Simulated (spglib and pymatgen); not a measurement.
# BaH6C2SNO5 in P-1

Space group P-1 (No. 2); a = 6.9644 Å, b = 6.9862 Å, c = 10.1379 Å, α = 85.61°, β = 72.41°, γ = 67.33°

| atom | site | symmetry | x | y | z |
|---|---|---|---|---|---|
| Ba | 2i | 1 | 0.1943 | 0.6922 | 0.4977 |
| H | 2i | 1 | 0.5901 | 0.3564 | 0.2228 |
| H | 2i | 1 | 0.6678 | 0.5455 | 0.2030 |
| H | 2i | 1 | 0.0649 | 0.9510 | 0.2015 |
| H | 2i | 1 | 0.2458 | 0.0239 | 0.2137 |
| H | 2i | 1 | 0.2498 | 0.3472 | 0.2569 |
| H | 2i | 1 | 0.0476 | 0.5436 | 0.2406 |
| C | 2i | 1 | 0.3945 | 0.1008 | 0.5089 |
| C | 2i | 1 | 0.3350 | 0.0215 | 0.8682 |
| S | 2i | 1 | 0.1226 | 0.2347 | 0.9276 |
| N | 2i | 1 | 0.5103 | 0.1343 | 0.1733 |
| O | 2i | 1 | 0.4132 | 0.2726 | 0.5157 |
| O | 2i | 1 | 0.2207 | 0.0772 | 0.5153 |
| O | 2i | 1 | 0.6039 | 0.4641 | 0.2727 |
| O | 2i | 1 | 0.1281 | 0.9800 | 0.2680 |
| O | 2i | 1 | 0.1124 | 0.4589 | 0.3096 |

Q: Generate every atomic position in the conventional cell.

A: 32 atoms, in fractional coordinates:

```json
[
 {"atom": "Ba", "x": "0.1943", "y": "0.6922", "z": "0.4977"},
 {"atom": "Ba", "x": "0.8057", "y": "0.3078", "z": "0.5023"},
 {"atom": "H", "x": "0.4099", "y": "0.6436", "z": "0.7772"},
 {"atom": "H", "x": "0.5901", "y": "0.3564", "z": "0.2228"},
 {"atom": "H", "x": "0.3322", "y": "0.4545", "z": "0.7970"},
 {"atom": "H", "x": "0.6678", "y": "0.5455", "z": "0.2030"},
 {"atom": "H", "x": "0.0649", "y": "0.9510", "z": "0.2015"},
 {"atom": "H", "x": "0.9351", "y": "0.0490", "z": "0.7985"},
 {"atom": "H", "x": "0.2458", "y": "0.0239", "z": "0.2137"},
 {"atom": "H", "x": "0.7542", "y": "0.9761", "z": "0.7863"},
 {"atom": "H", "x": "0.2498", "y": "0.3472", "z": "0.2569"},
 {"atom": "H", "x": "0.7502", "y": "0.6528", "z": "0.7431"},
 {"atom": "H", "x": "0.0476", "y": "0.5436", "z": "0.2406"},
 {"atom": "H", "x": "0.9524", "y": "0.4564", "z": "0.7594"},
 {"atom": "C", "x": "0.3945", "y": "0.1008", "z": "0.5089"},
 {"atom": "C", "x": "0.6055", "y": "0.8992", "z": "0.4911"},
 {"atom": "C", "x": "0.3350", "y": "0.0215", "z": "0.8682"},
 {"atom": "C", "x": "0.6650", "y": "0.9785", "z": "0.1318"},
 {"atom": "S", "x": "0.1226", "y": "0.2347", "z": "0.9276"},
 {"atom": "S", "x": "0.8774", "y": "0.7653", "z": "0.0724"},
 {"atom": "N", "x": "0.4897", "y": "0.8657", "z": "0.8267"},
 {"atom": "N", "x": "0.5103", "y": "0.1343", "z": "0.1733"},
 {"atom": "O", "x": "0.4132", "y": "0.2726", "z": "0.5157"},
 {"atom": "O", "x": "0.5868", "y": "0.7274", "z": "0.4843"},
 {"atom": "O", "x": "0.2207", "y": "0.0772", "z": "0.5153"},
 {"atom": "O", "x": "0.7793", "y": "0.9228", "z": "0.4847"},
 {"atom": "O", "x": "0.3961", "y": "0.5359", "z": "0.7273"},
 {"atom": "O", "x": "0.6039", "y": "0.4641", "z": "0.2727"},
 {"atom": "O", "x": "0.1281", "y": "0.9800", "z": "0.2680"},
 {"atom": "O", "x": "0.8719", "y": "0.0200", "z": "0.7320"},
 {"atom": "O", "x": "0.1124", "y": "0.4589", "z": "0.3096"},
 {"atom": "O", "x": "0.8876", "y": "0.5411", "z": "0.6904"}
]
```

Coordinates from mp-1202239 of the Materials Project (computed, not measured). By spglib and pymatgen, symprec 0.01 Å.
